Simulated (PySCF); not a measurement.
Gas-phase reaction: 5 C2H4 → 2 CH4 + 4 C2H3 (vinyl)

Energies from PySCF, thermal terms from the rigid-rotor harmonic-oscillator model, ideal gas at 1 bar. Table values come from the NASA 1993 polynomials. † marks an energy on the PBE0/def2-TZVP geometry and frequencies. Open shells (unrestricted): C2H3 (vinyl) (multiplicity 2); the rest are closed-shell singlets. For this reaction the table lies outside the span of B3LYP, M06-2X, PBE0, r2SCAN, ωB97M-V, ωB97X-V in their largest bases here; which side is off was not settled. The table's entry may be an old estimate for C2H3 (vinyl) (not checked at source).

ωB97M-V/def2-TZVP† gives ΔH°(298 K) = 777.4 kJ.

**Question.** What does LDA/def2-TZVP† give, and where does the table lie?

**Answer.** LDA/def2-TZVP†: 832.1 kJ. Table: 787.3 kJ.
